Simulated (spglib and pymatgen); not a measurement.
# CaPd structure problem

CaPd: cubic, a = 3.5057 Å, b = 3.5057 Å, c = 3.5057 Å, α = 90.00°, β = 90.00°, γ = 90.00°.

Question: Give the spacings of the planes (321) and (212) and the angle between them.

Answer: d(321) = 0.937 Å, d(212) = 1.169 Å, angle between normals 27.0°; both lie in the zone [3 -4 -1].

Question: Compute d for (-1 1 3) and (1 -1 2) and their interplanar angle.

Answer: d(-1 1 3) = 1.057 Å, d(1 -1 2) = 1.431 Å, angle between normals 60.5°; both lie in the zone [110].

Question: Give the spacings of the planes (3 -2 -1) and (102) and the angle between them.

Answer: d(3 -2 -1) = 0.937 Å, d(102) = 1.568 Å, angle between normals 83.1°; both lie in the zone [-4 -7 2].

The structure is the DFT-relaxed one (GGA, GGA+U or r2SCAN) of Materials Project entry mp-213. Analysis: spglib and pymatgen, 0.01 Å.
